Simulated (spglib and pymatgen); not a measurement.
## RbCaI3: a form to analyse

Space group Pnma (No. 62); a = 10.4690 Å, b = 4.6937 Å, c = 17.3742 Å, α = β = γ = 90.00°

```tsv
atom	site	symmetry	x	y	z
Rb	4c	.m.	0.4265	0.2500	0.1754
Ca	4c	.m.	0.1653	0.2500	0.9429
I	4c	.m.	0.1657	0.2500	0.5076
I	4c	.m.	0.0249	0.2500	0.1053
I	4c	.m.	0.2057	0.7500	0.2851
```

Treat the ions as point charges Rb +1, Ca +2, I -1: what are the Madelung potentials and the lattice sum per formula unit?

Ewald energy -28.00 eV per RbCaI3 (-2701 kJ/mol). Potentials: Rb (4c) -7.52 V, Ca (4c) -12.78 V, I (4c at 0.166, 0.250, 0.508) 7.66 V, I (4c at 0.025, 0.250, 0.105) 8.73 V, I (4c at 0.206, 0.750, 0.285) 6.53 V (zero of potential: the cell average). This is the point-charge term alone, without repulsion, polarisation or covalency.

Coordinates from mp-998592 of the Materials Project (computed, not measured). Analysis: spglib and pymatgen, 0.01 Å.
